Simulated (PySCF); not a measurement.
Gas-phase reaction: Sn2O2 + 4 ClO = 2 SnCl2 + 6 O

Energies from PySCF (xtb for GFN2), thermal terms from the rigid-rotor harmonic-oscillator model, ideal gas at 1 bar. † marks an energy on the PBE0/def2-TZVP geometry and frequencies; other levels use their own. Open shells (unrestricted): ClO (multiplicity 2, electronic degeneracy 4), O (multiplicity 3, electronic degeneracy 9); the rest are closed-shell singlets. GFN2 has no spin-polarisation term. Spin-orbit splitting is ignored; it lowers the true energy and changes the entropy of ClO, O. B3LYP is the form with VWN-RPA correlation. Sn: scalar-relativistic def2 core potential, no spin-orbit coupling. Sn2O2: computed as isolated molecules; such fragments, hydroxides, amides, oligomers or adducts are transient or little studied in the gas. The harmonic model lacks anharmonicity and excited electronic states, which grow with temperature; levels with a mode under 35 cm⁻¹ are left out. Soft modes under 120 cm⁻¹ make the harmonic entropy rough for SnCl2.

ΔH° and ΔS° at 298 K: B3LYP/def2-TZVP† 922 kJ, 362 J/K; GFN2-xTB 2657 kJ, 354 J/K; PBE/def2-SVP 1079 kJ, 357 J/K.

Problem. With the heat capacities included, give log10 K (1 bar) at 500, 600, 1000, 1600, 1800 K from B3LYP/def2-TZVP†, GFN2-xTB, PBE/def2-SVP.

Solution. 
| T (K) | B3LYP/def2-TZVP† | GFN2-xTB | PBE/def2-SVP |
|---|---|---|---|
| 500 | -77.2 | -258.8 | -93.9 |
| 600 | -61.0 | -212.5 | -75.0 |
| 1000 | -28.5 | -119.6 | -37.0 |
| 1600 | -10.0 | -67.2 | -15.6 |
| 1800 | -6.6 | -57.5 | -11.6 |
